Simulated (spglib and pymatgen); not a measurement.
```yaml
crystal:
  lattice:
    - [-2.22483, 2.94693, 4.26921]
    - [2.22483, -2.94693, 4.26921]
    - [2.22483, 2.94693, -4.26921]
  atoms:
    - { symbol: Ca, position: [0.29899, 0.79899, 0.50000] }
    - { symbol: Ca, position: [0.70101, 0.20101, 0.50000] }
    - { symbol: Cd, position: [0.00000, 0.00000, 0.00000] }
    - { symbol: Pt, position: [0.72491, 0.50000, 0.22491] }
    - { symbol: Pt, position: [0.27509, 0.50000, 0.77509] }
```

Question: Give the reciprocal lattice vectors (with 2π) and the volume of the Brillouin zone.

Answer: rows in 1/Å:
```
0.0000  1.0661  0.7359
1.4121  0.0000  0.7359
1.4121  1.0661  0.0000
```

Zone volume 2.215 Å⁻³.

Question: How many irreducible k-points remain of a Γ-centred 12×12×12 mesh, with time reversal?

Answer: 280 of 1728.

Question: Give a standard band path and its points in this reciprocal basis.

Answer: This is not unique; one that fits is the path of Hinuma et al. (seekpath, lattice type oI1): Γ–X, X–F_2, Σ_0–Γ, Γ–Y_0, U_0–X, Γ–R, R–W, W–S, S–Γ, Γ–T, T–W.

```tsv
point	k1	k2	k3
Γ	0.0000	0.0000	0.0000
X	0.5000	0.5000	-0.5000
F_2	0.3179	0.6821	-0.3179
Σ_0	-0.3179	0.3179	0.3179
Y_0	0.3691	-0.3691	0.3691
U_0	0.6309	0.3691	-0.3691
R	0.0000	0.5000	0.0000
W	0.2500	0.2500	0.2500
S	0.5000	0.0000	0.0000
T	0.0000	0.0000	0.5000
```

Structure: Materials Project mp-1069824, relaxed with DFT. (spglib and pymatgen; tolerance 0.01 Å.)
